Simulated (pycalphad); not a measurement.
All values are pycalphad results on the COST 507 light-alloy database (1999) (1 atm), not direct measurements. The database dates from 1999; later assessments differ in places, in temperatures and in the compounds included. Kinetics are ignored, which matters at the lower temperatures.

Task: How does the equilibrium phase assembly of Mn-7.119Al (wt.%) change on cooling from 1927 °C to 227 °C?

Result: 
| T (°C) | phases above | phases below |
|---|---|---|
| 1306.2 | liquid | bcc + liquid |
| 1304.7 | bcc + liquid | bcc |
| 1046.2 | bcc | bcc + β-Mn |
| 1044.1 | bcc + β-Mn | β-Mn |
| 259.9 | β-Mn | α-Mn + β-Mn |
Changes were sought between steps of 50 K, so a narrower field can be missed.
